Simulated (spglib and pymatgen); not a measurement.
```cif
data_Cr2Ge4Na2O12
_chemical_formula_sum 'Na2 Cr2 Ge4 O12'
_space_group_name_H-M_alt 'P 1'
_space_group_IT_number 1
_cell_length_a 6.75508
_cell_length_b 6.75508
_cell_length_c 5.55524
_cell_angle_alpha 103.190
_cell_angle_beta 103.190
_cell_angle_gamma 83.100
loop_
_space_group_symop_operation_xyz
  'x, y, z'
loop_
_atom_site_label
_atom_site_type_symbol
_atom_site_fract_x
_atom_site_fract_y
_atom_site_fract_z
_atom_site_occupancy
Na1 Na 0.30277 0.69723 0.25000 1
Na2 Na 0.69723 0.30277 0.75000 1
Cr1 Cr 0.08908 0.91092 0.75000 1
Cr2 Cr 0.91092 0.08908 0.25000 1
Ge1 Ge 0.19389 0.38583 0.72604 1
Ge2 Ge 0.80611 0.61417 0.27396 1
Ge3 Ge 0.61417 0.80611 0.77396 1
Ge4 Ge 0.38583 0.19389 0.22604 1
O1 O 0.37517 0.35069 0.00662 1
O2 O 0.62483 0.64931 0.99338 1
O3 O 0.64931 0.62483 0.49338 1
O4 O 0.35069 0.37517 0.50662 1
O5 O 0.63224 0.08612 0.30974 1
O6 O 0.36776 0.91388 0.69026 1
O7 O 0.91388 0.36776 0.19026 1
O8 O 0.08612 0.63224 0.80974 1
O9 O 0.02297 0.18773 0.62941 1
O10 O 0.97703 0.81227 0.37059 1
O11 O 0.81227 0.97703 0.87059 1
O12 O 0.18773 0.02297 0.12941 1
```

What is the symmetry of this crystal? Give space group, standard cell and sites.

Monoclinic, point group 2/m, Pearson symbol mS40; the primitive cell holds 20 atoms. Sites, in one of the equivalent choices of origin:

Space group C2/c (No. 15); a = 10.111 Å, b = 8.961 Å, c = 5.555 Å, α = 90.00°, β = 107.75°, γ = 90.00°

| atom | site | symmetry | x | y | z |
|---|---|---|---|---|---|
| Na | 4e | 2 | 0.0000 | 0.3028 | 0.2500 |
| Cr | 4e | 2 | 0.0000 | 0.0891 | 0.7500 |
| Ge | 8f | 1 | 0.2899 | 0.0960 | 0.2260 |
| O | 8f | 1 | 0.3629 | 0.0122 | 0.0066 |
| O | 8f | 1 | 0.3592 | 0.2731 | 0.3097 |
| O | 8f | 1 | 0.1054 | 0.0824 | 0.1294 |

Coordinates from mp-21213 of the Materials Project (computed, not measured). Analysis: spglib and pymatgen, 0.01 Å.
